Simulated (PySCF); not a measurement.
Gas-phase reaction: 2 SnF3 + H2 = SnH2F2 + SnF4

Energies from PySCF, thermal terms from the rigid-rotor harmonic-oscillator model, ideal gas at 1 bar. † marks an energy on the PBE0/def2-TZVP geometry and frequencies; other levels use their own. MP2 and CCSD(T) freeze the core. Open shells (unrestricted): SnF3 (multiplicity 2); the rest are closed-shell singlets. Sn: scalar-relativistic def2 core potential, no spin-orbit coupling. SnF3, SnH2F2: computed as isolated molecules; such fragments, hydroxides, amides, oligomers or adducts are transient or little studied in the gas. MP2 isn't extrapolated to the basis-set limit. CCSD(T) isn't extrapolated to the basis-set limit.

```
level                ΔH°(298 K), kJ
-------------------  --------------
BLYP/def2-TZVP†                 -81
CCSD(T)/def2-SVP†                 ?
CCSD(T)/def2-TZVPP†            -168
HF/def2-TZVP†                     ?
MP2/def2-SVP†                  -165
MP2/def2-TZVPP†                -164
PBE/def2-SVP                   -107
PBE/def2-TZVP†                    ?
r2SCAN/def2-TZVP†              -118
ωB97M-V/def2-TZVP†             -147
ωB97X-V/def2-TZVP†                ?
```

Task: Complete the blanks.

Result: 
- CCSD(T)/def2-SVP†, ΔH°(298 K), kJ: -168
- HF/def2-TZVP†, ΔH°(298 K), kJ: -123
- PBE/def2-TZVP†, ΔH°(298 K), kJ: -104
- ωB97X-V/def2-TZVP†, ΔH°(298 K), kJ: -160
